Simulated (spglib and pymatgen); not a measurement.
A powder of LiGa is cubic.

Simulated powder pattern, Cu Kα, λ = 1.54184 Å (kinematic, ideal powder, no thermal factors, no anomalous dispersion; the 18 strongest lines at most, above 1 %, up to 2θ = 90°):

```
2θ (°)  I/Imax (%)
------  ----------
25.03           96
41.45          100
49.03           46
60.06           16
66.10           18
75.60           32
81.10           13
```

Problem. Assign Miller indices and find the cell.

Solution. With 1/d² = (h² + k² + l²)/a², the values of sin²θ stand in the ratios 3 : 8 : 11 : 16 : 19 : 24 : 27. Centring F, a = 6.1618 Å, b = 6.1618 Å, c = 6.1618 Å, α = 90.00°, β = 90.00°, γ = 90.00°. Lines: 25.03° (111), 41.45° (220), 49.03° (311), 60.06° (400), 66.10° (331), 75.60° (422), 81.10° (511)+(333). The structure behind the pattern has space group Fd-3m, origin choice 1 (No. 227); the lines alone need not fix it.

The structure is the DFT-relaxed one (GGA, GGA+U or r2SCAN) of Materials Project entry mp-1307. Worked out with spglib and pymatgen to 0.01 Å.
